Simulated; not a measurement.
H4O4Zr (SMILES [OH][Zr]([OH])([OH])[OH]), singlet, at a GFN2-xTB geometry (such geometries of metal compounds can be far from the true shape) (core potentials on Zr). Base run: B3LYP/def2-SVP.

Input for the program:
Input for the program:
```yaml
crystal:
  periodic: [false, false, false]
  atoms:
    - {symbol: Zr, position_ang: [-0.00000000, -0.00000000, 0.00000000]}
    - {symbol: O, position_ang: [1.49781484, -0.63284109, -0.96548541]}
    - {symbol: H, position_ang: [2.39183933, -0.49139862, -0.62499153]}
    - {symbol: O, position_ang: [0.63401573, 0.49374622, 1.71182298]}
    - {symbol: H, position_ang: [0.34326128, 1.32148020, 2.11868926]}
    - {symbol: O, position_ang: [-0.84944259, 1.52865003, -0.71956625]}
    - {symbol: H, position_ang: [-1.70113362, 1.44569663, -1.17008037]}
    - {symbol: O, position_ang: [-1.28238799, -1.38955517, -0.02677132]}
    - {symbol: H, position_ang: [-1.03396699, -2.27577821, -0.32361737]}
basis:
  gaussian:
    orbitals: def2-SVP
hamiltonian:
  xc: b3lyp
```

The base run was repeated with changes; each row names its change, and settings that it needs were set with it.

```tsv
change	ΔE vs base (kcal/mol)	outcome
base	0.000	converged
point_charge = charge:0.5 position_ang:-4.3874, -2.5276, -2.1995	-0.70	converged
point_charge = charge:1.0 position_ang:-5.1785, -0.7605, 1.7553	-3.67	converged
point_charge = charge:-1.0 position_ang:4.1937, 1.7271, -3.1473	-0.74	converged
lower_state_search = light	0.000	converged
final_grid = 10, 20, 41	0.000	converged
fitting.mean_field = cc-pVTZ-JKFIT	-	input refused
lower_state_search = off	0.000	converged
final_grid = 6, 12, 29	-0.007	converged
nuclear_model = gaussian	0.030	converged
forces = on	-0.006	converged
```

- fitting.mean_field = cc-pVTZ-JKFIT: ended with `Error: cc-pvtz-jkfit.bse: the basis set cc-pVTZ-JKFIT has no functions for Zr`
